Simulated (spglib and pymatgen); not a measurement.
Ce₃(SiRh)₂ in Pbcm

```cif
data_Ce12Rh8Si8
_chemical_formula_sum 'Ce12 Si8 Rh8'
_space_group_name_H-M_alt 'Pbcm'
_space_group_IT_number 57
_space_group_name_Hall '-P 2c 2b'
_cell_length_a 5.54733
_cell_length_b 7.95276
_cell_length_c 13.17382
_cell_angle_alpha 90.000
_cell_angle_beta 90.000
_cell_angle_gamma 90.000
loop_
_atom_site_label
_atom_site_type_symbol
_atom_site_symmetry_multiplicity
_atom_site_Wyckoff_symbol
_atom_site_fract_x
_atom_site_fract_y
_atom_site_fract_z
_atom_site_occupancy
Ce1 Ce 4 d 0.14425 0.25853 0.25000 1
Ce2 Ce 8 e 0.64186 0.11148 0.09944 1
Si1 Si 4 c 0.14657 0.25000 0.00000 1
Si2 Si 4 d 0.64558 0.40392 0.25000 1
Rh1 Rh 8 e 0.12253 0.96573 0.09260 1
```

Do the factor-group analysis of the Γ-point phonons.

Point group mmm, 28 atoms in the primitive cell, 84 modes. Γ = 11Ag + 12B1g + 10B2g + 9B3g + 9Au + 10B1u + 12B2u + 11B3u. Acoustic: B1u + B2u + B3u. IR active: 9B1u + 11B2u + 10B3u. Raman active: 11Ag + 12B1g + 10B2g + 9B3g. Silent: 9Au. (Labels as in phonopy's character tables, standard setting.)

Coordinates from mp-978253 of the Materials Project (computed, not measured). Analysis: spglib and pymatgen, 0.01 Å.
